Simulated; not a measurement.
# A failed many-body run on BaNaCeSbO6 (F-43m)

Aim: the G0W0 gap of BaNaCeSbO6 (F-43m). The first input has a fault.

Calculated with an electronic-structure code; G0W0 on PBE, plane waves, PAW; PAW set soft_1.

In doubt: one-shot GW on d or f shells is unsure, so the values of those runs are not to be relied on.

## Step 1: Set-up

Symmetry: F-43m, No. 216, cubic system. Conventional cell: a = 8.487 Å, b = 8.487 Å, c = 8.487 Å, α = 90.00°, β = 90.00°, γ = 90.00°. Nearest to Na lie 12 O at 3.00 Å. Nearest to Ba lie 12 O at 3.00 Å. Nearest to Ce lie 6 O at 2.23 Å. Nearest to Sb lie 6 O at 2.01 Å. O has 1 Sb at 2.01 Å and 1 Ce at 2.23 Å and 2 Na at 3.00 Å and 2 Ba at 3.00 Å nearest. Farther neighbours and most contacts between anions are not listed.

The cell and positions are those that the Materials Project relaxed with its own functionals (PBE, PBE+U or r2SCAN), kept fixed. Spin-orbit coupling is left out unless a step names it. The default PAW set here is soft_1. Its files were made with PBE.

## Step 2: First try

input.yaml reads:

```yaml
crystal:
  lattice:
    - [0.0, 4.24331034, 4.24331034]
    - [4.24331034, 0.0, 4.24331034]
    - [4.24331034, 4.24331034, 0.0]
  atoms:
    - { symbol: Na, position: [0.75, 0.75, 0.75] }
    - { symbol: Ba, position: [0.25, 0.25, 0.25] }
    - { symbol: Ce, position: [0.0, 0.0, 0.0] }
    - { symbol: Sb, position: [0.5, 0.5, 0.5] }
    - { symbol: O, position: [0.73730736, 0.26269264, 0.26269264] }
    - { symbol: O, position: [0.26269264, 0.73730736, 0.73730736] }
    - { symbol: O, position: [0.73730736, 0.73730736, 0.26269264] }
    - { symbol: O, position: [0.26269264, 0.26269264, 0.73730736] }
    - { symbol: O, position: [0.26269264, 0.73730736, 0.26269264] }
    - { symbol: O, position: [0.73730736, 0.26269264, 0.73730736] }
kpoints:
  mp_grid: { grid: [2, 2, 2] }
hamiltonian:
  xc: pbe
  pseudopotentials: { kind: paw_fr, paw: { folder: soft_1 } }
scf:
  occupations: { method: fixed }
magnetization:
  noncollinear: true
  spin_orbit: true
gw:
  n_empty_bands: 161
  ecut_chi: 60
  qp_bands: [v3, c3]
  qp_kpoints: band_edges
  screening: { model: contour_deformation }
```

On the command line:

```sh
dft run input.yaml --threads 2 --pin off --max-ram 92160MiB --backend cpu --events-out ev --progress --plain --runs-dir out
```

Numbers of over 12 decimals in the logs are rounded to 6 here.

The program printed:

```text
Error: gw: with magnetization.noncollinear: true — the χ₀/Σ pipeline is wired for the unpolarised channel only — spinor oscillator elements and the per-channel sum are not implemented; use an unpolarised deck
```

Wall time 0.05 s (2 threads of AMD EPYC 7R13 (Zen 3), shared host); peak memory 0.04 GiB.

Q: What is the fault?

The run ended with an error.

The program's message: “Error: gw: with magnetization.noncollinear: true — the χ₀/Σ pipeline is wired for the unpolarised channel only — spinor oscillator elements and the per-channel sum are not implemented; use an unpolari …”

The fault: spin-orbit coupling. The physics allows it, but this program's G0W0 has no spinor form; spin-orbit coupling is taken from a separate density-functional step.

## Step 3: A better input

G0W0 replaces the xc potential by the self-energy, built once from these orbitals. Only a window of levels is corrected, while the sums run over the empty bands that the input names. This step takes PAW set soft_1 files.

input.yaml, as its differences from that of step 2:

```diff
@@ -20,11 +20,8 @@
   xc: pbe
-  pseudopotentials: { kind: paw_fr, paw: { folder: soft_1 } }
+  pseudopotentials: { kind: paw, paw: { folder: soft_1 } }
 scf:
   occupations: { method: fixed }
-magnetization:
-  noncollinear: true
-  spin_orbit: true
 gw:
-  n_empty_bands: 161
-  ecut_chi: 60
+  n_empty_bands: 389
+  ecut_chi: 108
   qp_bands: [v3, c3]
```

On the command line:

```sh
dft run input.yaml --threads 2 --pin off --max-ram 92160MiB --backend cuda --events-out ev --progress --plain --runs-dir out --devices 1 --max-vram 13GiB
```

The program printed:

```text
GPUs: using 1 of 1 available (devices: 1).
[...]
device memory: the entry about to start is reckoned to put 2.5 GiB on a device that reports 40.4 GiB free (of which the cap on the GPU budget leaves the run 13.0 GiB)
GPU FFT provider: cuFFT
GPU libraries: cuBLAS 13.8.2, cuFFT 12.4.0, cuSOLVER 12.3.4
Crystal: 10 atoms, lattice volume = 152.807 Å³
Basis set: ecut = 420 eV, 2975 PW (Γ)
Bands: 51, of which v1, the nominal top of the filled ones, is band 41 counted from 1 (40 counted from 0)
Symmetry: 24 space group operations
[...]
k-points: 3 of 8
[...]
GPU buffer pool allocated for 91125 grid points (all kernels)
GPU transforms: local potential and band sums: pruned to the plane-wave sphere, on 45×45×45
[...]
SCF iter   1: F=—  HF=-23916.173596 eV  |F-HF|=—  |Δ(HF+E_count)|=         —  Δρ=2.28e-1  dr2=1.48e2  ethr=3.10e-3  ⟨swp⟩=4.0  Hψ=525  notcnv=0  defer=14
[...]
1    39      7.2628   -25.6763     4.7018   -20.5969  0.7017     6.8810     6.8852  root
     1    40      7.3037   -25.6231     4.6404   -20.5567  0.7155     6.8728     6.8777  root
     1    41      7.3037   -25.6231     4.6404   -20.5567  0.7155     6.8728     6.8777  root
     1    42      9.6506   -22.5957   -12.8023   -37.5629  0.5695    12.1495    11.8154  root ?
     1    43      9.8202   -23.9643   -10.6440   -36.8133  0.6023    12.3237    12.0253  root ?
     1    44      9.8888   -23.6005   -11.9567   -37.7108  0.5741    12.3575    12.0423  root ?
     2    39      6.7900   -25.2161     4.5408   -20.2559  0.7094     6.3653     6.3707  root
     2    40      6.7900   -25.2161     4.5408   -20.2559  0.7094     6.3653     6.3707  root
     2    41      7.6846   -25.9312     4.9621   -20.5358  0.7130     7.2464     7.2513  root
     2    42      9.6520   -22.6014   -12.8071   -37.5733  0.5694    12.1509    11.8168  root ?
     2    43      9.8710   -23.6120   -11.8974   -37.6717  0.5760    12.3494    12.0334  root ?
     2    44      9.8710   -23.6120   -11.8974   -37.6717  0.5760    12.3494    12.0334  root ?
[key lines of the parts left out:]
SCF converged after 18 iterations
Free energy (F): -23909.945937 eV
Fermi energy:    7.706922 eV
```

The job ended after 7.2 s (1 × NVIDIA H100 80GB HBM3 (shared by 6 runs) with 2 threads; peak memory 1.3 GiB).

The column dr2 measures how far the density is from self-consistency, as an energy; F and HF (Harris–Foulkes) agree once it is small.

Numbers from this step:

```
bands summed                                 : 430
RPA ε∞ on this mesh (eigenvalues)            : 4.705, 4.705, 4.705
plane waves in the screening matrix          : 387
q-points in the mesh                         : 8
G0W0 gap on the mesh                         : 4.524 eV
k of the valence top                         : 0, 0, 0
k of the conduction bottom                   : 0, 0, 0
starting gap on the mesh                     : 1.933 eV
Z at the valence top                         : 0.7130
Z at the conduction bottom                   : 0.5708
least direct G0W0 gap on the computed points : 4.524 eV
```

The gap on the mesh goes from 1.93 eV to 4.52 eV, a correction of +2.59 eV. The program marks an edge row as in doubt. Between the two edge states, bare exchange in place of the xc potential would open the gap by 20.32 eV, and correlation takes back 17.72 eV.

## Step 4: What came out

```
first try  : refused after 0.05 s
better run : G0W0 gap on the mesh 4.52 eV (2×2×2 mesh, 389 empty bands, screening to 108 eV, PAW set soft_1 files)
```

The second run differs in: start, files, empty bands and screening cutoff (eV). Bands and cutoff are finite, so the gap is not at the basis limit. The miss can reach some tenths of an eV and take either sign; the mesh is an error of its own. The 2×2×2 mesh is coarse for this cell (its supercell is 12 Å along the shortest edge). The RPA ε∞ on it, from the PBE start, is 4.71; such meshes misread the long-range screening, most where the gap is narrow. Empty 4f levels lie among the conduction bands. Their place in the start is unsure; it enters the screening, and the edge itself where they lie low. The runs have no spin polarisation. For a closed low-spin shell that is the natural state; where a d or f shell is open it is a constraint, and the gap is then not the crystal's own. The compound holds f electrons or empty f levels, where one-shot G0W0 is unsure. The many-body steps are scalar-relativistic: spin-orbit coupling is not in them. The program marks a band-edge row as in doubt, so the gap is less sure than its digits.

[Paths, hosts, dates, memory and timing lines, banners, echoed tables and standing remarks are left out of the program output.]

[Logs are printed without paths, hosts, clocks, repeated set-up lines and the standing remarks that a program may print on its own settings, such as how far it seeks lower states.]

[Runs of the session that timed out or met a known fault of the program may be left out.]

[Cells called generated may have been cut or substituted from an entry of the Crystallography Open Database or the Materials Project.]

[Hosts, paths, dates, database ids (printed as entryN), source tags and the programs' standing remarks are cut or masked in the printed files.]
